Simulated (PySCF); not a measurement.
Gas-phase reaction: 2 SnHCl3 + SnH2 = SnCl2 + 2 SnH2Cl2

Method: PySCF energies plus ideal-gas RRHO corrections (1 bar). † marks an energy on the PBE0/def2-TZVP geometry and frequencies. MP2 freezes the core. All species are closed-shell singlets. Sn: scalar-relativistic def2 core potential, no spin-orbit coupling. SnHCl3, SnH2, SnH2Cl2: computed as isolated molecules; such fragments, hydroxides, amides, oligomers or adducts are transient or little studied in the gas. MP2 isn't extrapolated to the basis-set limit.

PBE/def2-TZVP† gives ΔH°(298 K) = -137 kJ.

Question: What do MP2/def2-TZVPP†, ωB97M-V/def2-TZVP†, PBE0/def2-QZVP† give?

Answer: MP2/def2-TZVPP†: -128 kJ; ωB97M-V/def2-TZVP†: -123 kJ; PBE0/def2-QZVP†: -132 kJ. For scale, ΔH°(298 K) is -137 kJ at this level, -123 kJ at ωB97M-V/def2-TZVP†, and runs from -142 to -105 kJ over the 18 levels computed.
